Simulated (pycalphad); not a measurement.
Effect of Zn content in Al-Sn-Zn

CALPHAD calculation (pycalphad, COST 507 light-alloy database (1999)), 1 atm. The database dates from 1999; later assessments differ in places, in temperatures and in the compounds included. Amounts are mole fractions of atoms.

Task: One of these alloys has its liquidus at 914 K, its solidus at 494 K, and holds fcc 0.97, bct (Sn) 0.03 at 440 K. Which?
A. Al-2.52Sn-3.33Zn (at.%)
B. Al-2.52Sn-1.11Zn (at.%)
C. Al-2.52Sn-4.44Zn (at.%)

Result: B, Al-2.52Sn-1.11Zn (at.%). The others: Al-2.52Sn-3.33Zn (at.%), liquidus 907, solidus 481; Al-2.52Sn-4.44Zn (at.%), liquidus 903, solidus 475
